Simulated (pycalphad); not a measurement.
Phase fractions of Al-3.45Sn-9.02Zn (at.%)

Computed with pycalphad from the COST 507 light-alloy database (1999), at 1 atm. These are 1990s assessments: newer ones move some temperatures and phases. Phase fractions are per mole of atoms.

| T (K) | liquid | fcc | hcp (Zn) | bct (Sn) |
|---|---|---|---|---|
| 900 | 1.000 | - | - | - |
| 860 | 0.517 | 0.483 | - | - |
| 820 | 0.213 | 0.787 | - | - |
| 780 | 0.120 | 0.880 | - | - |
| 740 | 0.086 | 0.914 | - | - |
| 700 | ___ | ___ | - | - |
| 660 | 0.059 | 0.941 | - | - |
| 620 | 0.053 | 0.947 | - | - |
| 580 | ___ | ___ | - | - |
| 540 | 0.046 | 0.954 | - | - |
| 500 | 0.044 | 0.949 | 0.008 | - |
| 460 | - | 0.922 | 0.043 | 0.035 |
| 420 | - | 0.905 | 0.061 | 0.035 |
| 380 | - | 0.893 | 0.072 | 0.035 |

Complete the blanks.


- 700, liquid: 0.069
- 700, fcc: 0.931
- 580, liquid: 0.049
- 580, fcc: 0.951
